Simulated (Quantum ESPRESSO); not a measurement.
Input and output of a self-consistent single point for NaCrS2O8 (C2/m, 12 atoms in the cell) (Quantum ESPRESSO)

Computed with PBEsol, PseudoDojo standard norm-conserving (PBESOL) pseudopotentials (plane waves; Quantum ESPRESSO).

Input:

```fortran
&CONTROL
   calculation = 'scf',
   prefix = 'scf',
   outdir = './work',
   pseudo_dir = './',
   tprnfor = .true.,
   tstress = .true.,
/
&SYSTEM
   ibrav = 0,
   nat = 12,
   ntyp = 4,
   ecutwfc = 95,
   occupations = 'smearing',
   smearing = 'fermi-dirac',
   degauss = 0.00147,
   nspin = 2,
   starting_magnetization(2) = 0.214,
/
&ELECTRONS
   conv_thr = 1.0d-10,
   mixing_beta = 0.3,
/
ATOMIC_SPECIES
Na    22.9898  Na.upf
Cr    51.9961  Cr.upf
S     32.0600  S.upf
O     15.9990  O.upf
CELL_PARAMETERS {angstrom}
   4.05545000    -2.59512500     0.00000000
   4.05545000     2.59512500     0.00000000
  -0.38750300     0.00000000     7.46151500
ATOMIC_POSITIONS {crystal}
Na    0.00000000    0.00000000    0.50000000
Cr    0.00000000    0.00000000    0.00000000
S     0.36476000    0.36476000    0.21153000
S     0.63524000    0.63524000    0.78847000
O     0.29599000    0.29599000    0.38675000
O     0.70401000    0.70401000    0.61325000
O     0.23819000    0.70813000    0.19503000
O     0.76181000    0.29187000    0.80497000
O     0.29187000    0.76181000    0.80497000
O     0.70813000    0.23819000    0.19503000
O     0.24203000    0.24203000    0.05704000
O     0.75797000    0.75797000    0.94296000
K_POINTS {automatic}
3 3 2  0 0 0
```

Output, abridged:

```
     Message from routine setup:
     using ibrav=0 with symmetry is DISCOURAGED, use correct ibrav instead
     G-vector sticks info
     --------------------
     sticks:   dense  smooth     PW     G-vecs:    dense   smooth      PW
     Sum        2277    2277    615               132559   132559   19091

     bravais-lattice index     =            0
     lattice parameter (alat)  =       9.0985  a.u.
     unit-cell volume          =    1059.8660 (a.u.)^3
     number of atoms/cell      =           12
     number of atomic types    =            4
     number of electrons       =        83.00
     number of Kohn-Sham states=           50
     kinetic-energy cutoff     =      95.0000  Ry
     charge density cutoff     =     380.0000  Ry
     scf convergence threshold =      1.0E-10
     mixing beta               =       0.3000
     number of iterations used =            8  plain     mixing
     Exchange-correlation= PBESOL
                           (   1   4  10   8   0   0   0)

     crystal axes: (cart. coord. in units of alat)
               a(1) = (   0.842306  -0.539000   0.000000 )
               a(2) = (   0.842306   0.539000   0.000000 )
               a(3) = (  -0.080483   0.000000   1.549736 )

     reciprocal axes: (cart. coord. in units 2 pi/alat)
               b(1) = (  0.593609 -0.927643  0.030828 )
               b(2) = (  0.593609  0.927643  0.030828 )
               b(3) = ( -0.000000  0.000000  0.645271 )

     ./Na.upf
     Pseudo is Norm-conserving, Zval =  9.0
     Using radial grid of 2016 points,  4 beta functions with:

     ./Cr.upf
     Pseudo is Norm-conserving + core correction, Zval = 14.0
     Using radial grid of 1638 points,  6 beta functions with:

     ./S.upf
     Pseudo is Norm-conserving + core correction, Zval =  6.0
     Using radial grid of 1146 points,  6 beta functions with:

     ./O.upf
     Pseudo is Norm-conserving + core correction, Zval =  6.0
   [... lines left out ...]
         9        O      tau(   9) = (   0.8227340   0.2532978   1.2474908  )
        10        O      tau(  10) = (   0.7813940  -0.2532978   0.3022450  )
        11        O      tau(  11) = (   0.4031357   0.0000000   0.0883969  )
        12        O      tau(  12) = (   1.2009923   0.0000000   1.4613389  )

     number of k points=     8  Fermi-Dirac smearing, width (Ry)=  0.0015
                       cart. coord. in units 2pi/alat
        k(    1) = (   0.0000000   0.0000000   0.0000000), wk =   0.0555556
        k(    2) = (   0.0000000   0.0000000  -0.3226356), wk =   0.0555556
        k(    3) = (   0.1978696   0.3092145   0.0102761), wk =   0.2222222
        k(    4) = (   0.1978696   0.3092145  -0.3123596), wk =   0.2222222
        k(    5) = (   0.3957392   0.0000000   0.0205521), wk =   0.1111111
        k(    6) = (   0.3957392   0.0000000  -0.3020835), wk =   0.1111111
        k(    7) = (  -0.0000000  -0.6184289  -0.0000000), wk =   0.1111111
        k(    8) = (  -0.0000000  -0.6184289  -0.3226356), wk =   0.1111111

     Dense  grid:   132559 G-vectors     FFT dimensions: (  60,  60,  90)

     Initial potential from superposition of free atoms

     starting charge      82.9922, renormalised to      83.0000
     Self-consistent Calculation

     iteration #  1     ecut=    95.00 Ry     beta= 0.30
     Davidson diagonalization with overlap
     ethr =  1.00E-02,  avg # of iterations =  3.8

     total energy              =    -576.47361928 Ry
     estimated scf accuracy    <       3.49859219 Ry

     total magnetization       =     3.00 Bohr mag/cell
     absolute magnetization    =     3.06 Bohr mag/cell

     iteration #  2     ecut=    95.00 Ry     beta= 0.30
     Davidson diagonalization with overlap
     ethr =  4.22E-03,  avg # of iterations =  2.0

     total energy              =    -577.04416076 Ry
     estimated scf accuracy    <       0.16929767 Ry

     total magnetization       =     3.00 Bohr mag/cell
     absolute magnetization    =     3.25 Bohr mag/cell

     iteration #  3     ecut=    95.00 Ry     beta= 0.30
     Davidson diagonalization with overlap
     ethr =  2.04E-04,  avg # of iterations =  7.8

     total energy              =    -577.07701821 Ry
     estimated scf accuracy    <       0.05442095 Ry

   [... lines left out ...]
     estimated scf accuracy    <          3.5E-10 Ry

     total magnetization       =     3.00 Bohr mag/cell
     absolute magnetization    =     3.24 Bohr mag/cell

     iteration # 16     ecut=    95.00 Ry     beta= 0.30
     Davidson diagonalization with overlap
     ethr =  4.26E-13,  avg # of iterations =  2.1

     Magnetic moment per site  (integrated on atomic sphere of radius R)
     atom   1 (R=0.222)  charge=  7.9894  magn=  0.0005
     atom   2 (R=0.170)  charge= 10.8452  magn=  2.4195
     atom   3 (R=0.124)  charge=  1.1768  magn=  0.0048
     atom   4 (R=0.124)  charge=  1.1768  magn=  0.0048
     atom   5 (R=0.124)  charge=  3.9486  magn= -0.0026
     atom   6 (R=0.124)  charge=  3.9486  magn= -0.0026
     atom   7 (R=0.124)  charge=  3.9400  magn= -0.0012
     atom   8 (R=0.124)  charge=  3.9400  magn= -0.0012
     atom   9 (R=0.124)  charge=  3.9400  magn= -0.0012
     atom  10 (R=0.124)  charge=  3.9400  magn= -0.0012
     atom  11 (R=0.124)  charge=  3.9612  magn=  0.0073
     atom  12 (R=0.124)  charge=  3.9612  magn=  0.0073
     End of self-consistent calculation

 ------ SPIN UP ------------

          k = 0.0000 0.0000 0.0000 ( 16597 PWs)   bands (ev):

   -68.5675 -45.7945 -40.0869 -40.0459 -40.0200 -19.8706 -19.7004 -17.8892
   -17.8816 -17.8474 -15.8016 -15.5473 -15.4487 -15.4429 -15.4079 -15.3249
    -6.6540  -5.8386  -3.8004  -3.7342  -3.6184  -3.1518  -2.8253  -2.4039
    -1.0875  -0.6991  -0.3848  -0.0448   0.2855   0.4193   0.7904   0.9580
     1.1585   1.2457   1.8579   2.1408   2.2635   2.5791   2.8692   2.9221
     3.4053   3.7462   3.8438   5.7979   6.2988   8.8346  11.0110  11.2619
    11.6819  12.2994

          k = 0.0000 0.0000-0.3226 ( 16534 PWs)   bands (ev):

   -68.5675 -45.7945 -40.0869 -40.0459 -40.0200 -19.8630 -19.7090 -17.8892
   -17.8819 -17.8482 -15.7695 -15.5771 -15.4459 -15.4456 -15.3894 -15.3449
    -6.5987  -5.9103  -3.7803  -3.7148  -3.6461  -3.1816  -2.6977  -2.5750
    -1.0954  -0.5269  -0.2136  -0.0365   0.2968   0.5183   0.5652   0.9978
     1.0742   1.0747   1.9322   2.0865   2.3101   2.3898   2.8804   2.9349
     3.4261   3.7927   3.8589   5.7968   6.3199   9.7569   9.9728  11.4077
    11.5920  11.9654

   [... 6 blocks of this kind left out ...]

 ------ SPIN DOWN ----------

          k = 0.0000 0.0000 0.0000 ( 16597 PWs)   bands (ev):

   -65.5040 -45.7941 -37.0060 -36.9507 -36.9466 -19.8518 -19.6832 -17.8889
   -17.8811 -17.8471 -15.7827 -15.5260 -15.4369 -15.4290 -15.3982 -15.3173
    -6.5656  -5.7974  -3.6517  -3.6042  -3.5699  -3.1172  -2.7775  -2.3928
    -0.8386  -0.5390  -0.1421  -0.0069   0.3065   0.5439   0.8350   0.9550
     1.1710   1.2601   2.0475   2.2443   2.2714   2.6319   2.9630   2.9826
     6.6055   6.8611   6.9216   7.4867   7.9078   8.9286  11.1367  11.4525
    11.7827  12.2986

          k = 0.0000 0.0000-0.3226 ( 16534 PWs)   bands (ev):

   -65.5040 -45.7941 -37.0060 -36.9507 -36.9466 -19.8440 -19.6919 -17.8889
   -17.8813 -17.8479 -15.7496 -15.5578 -15.4338 -15.4320 -15.3807 -15.3351
    -6.5083  -5.8703  -3.6295  -3.5980  -3.5827  -3.1475  -2.6433  -2.5632
    -0.8473  -0.3018  -0.0333   0.0019   0.3176   0.5634   0.6422   1.0319
   [... lines left out ...]
     the Fermi energy is     4.8806 ev
!    total energy              =    -577.08095220 Ry
     total magnetization       =     3.00 Bohr mag/cell
     absolute magnetization    =     3.24 Bohr mag/cell
   [... lines left out ...]

     convergence has been achieved in  16 iterations

     Forces acting on atoms (cartesian axes, Ry/au):

     atom    1 type  1   force =     0.00000000    0.00000000    0.00000000
     atom    2 type  2   force =     0.00000000    0.00000000    0.00000000
     atom    3 type  3   force =    -0.00054355    0.00000000   -0.00212819
     atom    4 type  3   force =     0.00054355    0.00000000    0.00212819
     atom    5 type  4   force =     0.00100399   -0.00000000   -0.00586060
     atom    6 type  4   force =    -0.00100399   -0.00000000    0.00586060
     atom    7 type  4   force =    -0.00256314    0.00661302   -0.01059254
     atom    8 type  4   force =     0.00256314   -0.00661302    0.01059254
     atom    9 type  4   force =     0.00256314    0.00661302    0.01059254
     atom   10 type  4   force =    -0.00256314   -0.00661302   -0.01059254
     atom   11 type  4   force =    -0.01666723    0.00000000   -0.00196560
     atom   12 type  4   force =     0.01666723    0.00000000    0.00196560

     Total force =     0.035968     Total SCF correction =     0.000023

          total   stress  (Ry/bohr**3)                   (kbar)     P=      -44.92
  -0.00030803   0.00000000   0.00001619          -45.31        0.00        2.38
   0.00000000  -0.00029248   0.00000000            0.00      -43.02        0.00
   0.00001619   0.00000000  -0.00031562            2.38        0.00      -46.43

   JOB DONE.
```

The run converged in 16 iterations.

The starting cell comes from a database of computed structures (which also holds hypothetical and non-ambient phases and stackings), without a prior relaxation at this level. With one magnetic atom in the cell only a parallel order is possible. With a pressure of about -4 GPa the cell is away from its equilibrium volume at this level.

Cost on one core of a shared machine: roughly 5 min.
